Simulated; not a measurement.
We look at the energy of the reaction between neutral defects in HfO2 (P2₁/c). Reaction: cell B + Hf (hcp) → cell A. The sign is products less reactants.

Cell A: a supercell of 96 sites of HfO2 (P2₁/c) with La off the lattice sites (8 O at 2.32–2.92 Å and 2 Hf at 2.69–2.73 Å); an odd number of electrons; spin state with PBE: net moment 1.0 μB a cell, k-point mesh 2×2×2.
```
CELL_PARAMETERS angstrom
     10.32221     0.00000    -0.01022
      0.00000    10.42374     0.00000
     -1.78579     0.00000    10.55442
ATOMIC_POSITIONS crystal
  Hf 0.13850 0.22916 0.35869
  Hf 0.36295 0.27771 0.14558
  Hf 0.35646 0.49237 0.39469
  Hf 0.13618 0.01889 0.10361
  O  0.22122 0.37032 0.49677
  O  0.27263 0.12776 0.01788
  O  0.29348 0.13213 0.27736
  O  0.22296 0.38193 0.24235
  O  0.04368 0.16708 0.17340
  O  0.47902 0.36730 0.30264
  O  0.46631 0.41675 0.06845
  O  0.03514 0.08118 0.42134
  Hf 0.12904 0.22981 0.86151
  Hf 0.34284 0.27129 0.67667
  Hf 0.35896 0.48451 0.89844
  Hf 0.13336 0.02071 0.60407
  O  0.22312 0.37140 0.99411
  O  0.27312 0.12431 0.51996
  O  0.26608 0.12081 0.77240
  O  0.20948 0.38803 0.75117
  O  0.03281 0.16709 0.67485
  O  0.46309 0.33588 0.83562
  O  0.45472 0.43237 0.59171
  O  0.02998 0.08322 0.92452
  Hf 0.13406 0.72996 0.35358
  Hf 0.36227 0.76947 0.14451
  Hf 0.36504 0.96800 0.39428
  Hf 0.13614 0.52210 0.10396
  O  0.22249 0.86870 0.48887
  O  0.27402 0.62818 0.01036
  O  0.27048 0.62592 0.25775
  O  0.22392 0.88261 0.23807
  O  0.03085 0.66478 0.17219
  O  0.46131 0.82191 0.32469
  O  0.46505 0.91481 0.07840
  O  0.03209 0.58399 0.42200
  Hf 0.13570 0.72898 0.85229
  Hf 0.35945 0.77320 0.64615
  Hf 0.36028 0.97833 0.89907
  Hf 0.13583 0.52110 0.60331
  O  0.22292 0.86993 0.98853
  O  0.27137 0.63114 0.50950
  O  0.27558 0.62538 0.75929
  O  0.22318 0.88024 0.73877
  O  0.03254 0.66441 0.67300
  O  0.46425 0.83752 0.82684
  O  0.46654 0.91425 0.57371
  O  0.03268 0.58487 0.92218
  Hf 0.66065 0.22533 0.33218
  Hf 0.86858 0.26976 0.13913
  Hf 0.86139 0.47760 0.39560
  Hf 0.63788 0.01887 0.10140
  O  0.71633 0.36827 0.48389
  O  0.77529 0.12900 0.00428
  O  0.78965 0.11202 0.24747
  O  0.73332 0.37793 0.23063
  O  0.53822 0.16939 0.16720
  O  0.96488 0.33157 0.32598
  O  0.96703 0.41541 0.07368
  O  0.55686 0.05230 0.40073
  Hf 0.63604 0.22651 0.85315
  Hf 0.85712 0.26916 0.64205
  Hf 0.85894 0.47963 0.89314
  Hf 0.64154 0.01594 0.59690
  O  0.72495 0.37172 0.98506
  O  0.78842 0.12571 0.50348
  O  0.77305 0.12119 0.75480
  O  0.71806 0.37738 0.73447
  O  0.52192 0.15608 0.68624
  O  0.95779 0.33243 0.82701
  O  0.96163 0.41539 0.57587
  O  0.53180 0.08426 0.92664
  Hf 0.63873 0.72588 0.35275
  Hf 0.86010 0.77061 0.14435
  Hf 0.86082 0.97588 0.39460
  Hf 0.63743 0.52062 0.10073
  O  0.72714 0.86435 0.49034
  O  0.77424 0.62931 0.00967
  O  0.77416 0.61880 0.26027
  O  0.72166 0.87436 0.23782
  O  0.53301 0.66250 0.17111
  O  0.96447 0.83332 0.32386
  O  0.96399 0.91412 0.07417
  O  0.53163 0.58933 0.42798
  Hf 0.63554 0.73103 0.85285
  Hf 0.86101 0.76879 0.64492
  Hf 0.85868 0.97779 0.89267
  Hf 0.63393 0.52510 0.60586
  O  0.72260 0.87242 0.98762
  O  0.77550 0.62522 0.51027
  O  0.77357 0.62104 0.76033
  O  0.72515 0.87814 0.73866
  O  0.53490 0.67280 0.67348
  O  0.96561 0.83537 0.82486
  O  0.96559 0.91143 0.57451
  O  0.53250 0.58772 0.92124
  La 0.46813 0.24018 0.47803
```

Cell B: a supercell of 96 sites of HfO2 (P2₁/c) with La on a Hf site (7 O at 2.25–2.45 Å); partly filled levels (a metallic host or states in the gap) with PBE; an odd number of electrons; spin state with PBE: net moment 0.2 μB a cell, k-point mesh 2×2×2.
```
CELL_PARAMETERS angstrom
     10.32221     0.00000    -0.01022
      0.00000    10.42374     0.00000
     -1.78579     0.00000    10.55442
ATOMIC_POSITIONS crystal
  Hf 0.13514 0.22832 0.35191
  Hf 0.36074 0.27139 0.14639
  Hf 0.36209 0.48241 0.39422
  Hf 0.13911 0.02199 0.10404
  O  0.21522 0.37782 0.47807
  O  0.27629 0.12880 0.01228
  O  0.27504 0.12206 0.25820
  O  0.22400 0.37893 0.23684
  O  0.03167 0.16360 0.17367
  O  0.46411 0.33324 0.32976
  O  0.46526 0.41948 0.08269
  O  0.02347 0.08875 0.42323
  Hf 0.13740 0.22937 0.85501
  La 0.36586 0.26263 0.64152
  Hf 0.36186 0.47808 0.89767
  Hf 0.13258 0.01726 0.60323
  O  0.22540 0.37029 0.99184
  O  0.25911 0.11435 0.49670
  O  0.26342 0.10912 0.76626
  O  0.21680 0.38522 0.74843
  O  0.03348 0.16643 0.67176
  O  0.47695 0.33761 0.84398
  O  0.46787 0.43448 0.57205
  O  0.03447 0.08534 0.92606
  Hf 0.13661 0.72782 0.35410
  Hf 0.36134 0.77131 0.14583
  Hf 0.35894 0.97798 0.39425
  Hf 0.13868 0.52069 0.10385
  O  0.22298 0.86716 0.48823
  O  0.27598 0.62876 0.01075
  O  0.27510 0.62317 0.25987
  O  0.22391 0.87899 0.23851
  O  0.03292 0.66366 0.17345
  O  0.46645 0.83519 0.32555
  O  0.46593 0.91540 0.07775
  O  0.03075 0.58742 0.42415
  Hf 0.14051 0.72731 0.85295
  Hf 0.36124 0.77006 0.64456
  Hf 0.36095 0.97686 0.89669
  Hf 0.13873 0.51892 0.60420
  O  0.22461 0.87074 0.98873
  O  0.27469 0.62862 0.50985
  O  0.27934 0.62186 0.76027
  O  0.22328 0.87298 0.73664
  O  0.03424 0.66252 0.67427
  O  0.46658 0.83578 0.82629
  O  0.46403 0.91775 0.57659
  O  0.03470 0.58487 0.92352
  Hf 0.63676 0.22884 0.35503
  Hf 0.86097 0.27259 0.14695
  Hf 0.86089 0.47898 0.39639
  Hf 0.63717 0.02185 0.10380
  O  0.72385 0.37101 0.48937
  O  0.77591 0.12861 0.01293
  O  0.77293 0.12173 0.26070
  O  0.72249 0.37907 0.23972
  O  0.53328 0.16559 0.17390
  O  0.96388 0.33615 0.32508
  O  0.96788 0.41413 0.07674
  O  0.53018 0.08707 0.42547
  Hf 0.64513 0.22829 0.85993
  Hf 0.86078 0.27013 0.64667
  Hf 0.86290 0.47964 0.89616
  Hf 0.64219 0.01571 0.60295
  O  0.72814 0.37324 0.99241
  O  0.77382 0.12751 0.51046
  O  0.79027 0.12051 0.76557
  O  0.72515 0.38030 0.74027
  O  0.56039 0.16021 0.68287
  O  0.96498 0.33457 0.82754
  O  0.96538 0.41451 0.57619
  O  0.53306 0.08515 0.92411
  Hf 0.63885 0.72993 0.35164
  Hf 0.86211 0.77125 0.14479
  Hf 0.85914 0.97886 0.39357
  Hf 0.63848 0.52209 0.10432
  O  0.72379 0.86970 0.48707
  O  0.77648 0.62933 0.01071
  O  0.77557 0.62136 0.25984
  O  0.72443 0.87918 0.23662
  O  0.53451 0.66798 0.17038
  O  0.96582 0.83604 0.32527
  O  0.96794 0.91339 0.07652
  O  0.53663 0.58732 0.41716
  Hf 0.63838 0.72942 0.85408
  Hf 0.86298 0.76837 0.64643
  Hf 0.86478 0.97728 0.89613
  Hf 0.64043 0.52361 0.60271
  O  0.72490 0.87201 0.98807
  O  0.77764 0.62922 0.51014
  O  0.77746 0.62246 0.76205
  O  0.72681 0.87779 0.73882
  O  0.53799 0.67075 0.67161
  O  0.96901 0.83501 0.82557
  O  0.96339 0.91250 0.57471
  O  0.53428 0.58700 0.92388
```

Reference: Hf (hcp, P6₃/mmc), 2 atoms in the cell, k-point mesh 24×24×12 on the run's own vectors. Conventional cell: a = b = 3.204 Å, c = 5.072 Å, α = β = 90.00°, γ = 120.00°.

Plane-wave PAW calculations with the program, its default PAW set, cutoff 420 eV. The structures are at rest with PBE, within the held lattices. Neutral cells; Fermi-Dirac smearing of at most 0.10 eV in the solids, energies taken to zero width. Larger cells are relaxed from a start prepared with the learned potential CHGNet till forces fall under 0.03 eV/Å, which some starts already meet. A dispersion term (D3(BJ), or D4 for r2SCAN) was computed beside these levels and is taken off wherever the name lacks it. Nuclei at rest; no vibrational terms. No structure search was made; lower ones may exist. Spin-orbit coupling is left out. Spin states are those reached from the starting moments, not proven ground states. No correction for cell size.

### Question
What value does PBE give?

### Answer
3.24 eV, for cell B + Hf (hcp) → cell A.
